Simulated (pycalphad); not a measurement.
Phase fractions of V-27.8Zr (wt.%)

All values are pycalphad results on the COST 507 light-alloy database (1999) (1 atm), not direct measurements. These are 1990s assessments: newer ones move some temperatures and phases. Amounts are mole fractions of atoms. Diffusion is slow at the low end, where real alloys seldom reach equilibrium.

```csv
T (K),liquid,bcc,V2ZR
2000,1.000,-,-
1900,0.646,0.354,-
1800,0.451,0.549,-
1700,0.359,0.641,-
1600,0.309,0.691,-
1500,-,0.532,0.468
1400,-,0.515,0.485
1300,-,0.501,0.499
1200,-,0.491,0.509
1100,-,0.484,0.516
1000,-,0.478,0.522
900,-,0.474,0.526
800,-,0.472,0.528
700,-,0.470,0.530
600,-,0.469,0.531
500,-,0.469,0.531
```

Database names, with the compositions (at.%) that they take in these runs: V2ZR: V 67 Zr 33.
